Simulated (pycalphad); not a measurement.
## Effect of Ta content in Ti-Ta

Source of the numbers: pycalphad with the COST 507 light-alloy database (1999); pressure 1 atm. The data set is of 1999 and partly superseded. Amounts are mole fractions of atoms. Diffusion is slow at the low end, where real alloys seldom reach equilibrium.

Question: One of these alloys has its liquidus at 1931 °C, its solidus at 1838 °C, and holds HCP_A3 0.64, BCC_A2 0.36 at 577 °C. Which?
A) Ti-52.75Ta (wt.%)
B) Ti-32.72Ta (wt.%)
C) Ti-23.72Ta (wt.%)
D) Ti-40.39Ta (wt.%)
E) Ti-12.99Ta (wt.%)

Answer: A, Ti-52.75Ta (wt.%). The others: Ti-12.99Ta (wt.%), liquidus 1716, solidus 1698; Ti-23.72Ta (wt.%), liquidus 1762, solidus 1728; Ti-32.72Ta (wt.%), liquidus 1805, solidus 1756; Ti-40.39Ta (wt.%), liquidus 1848, solidus 1784

BCC_A2 is bcc; HCP_A3 is hcp.
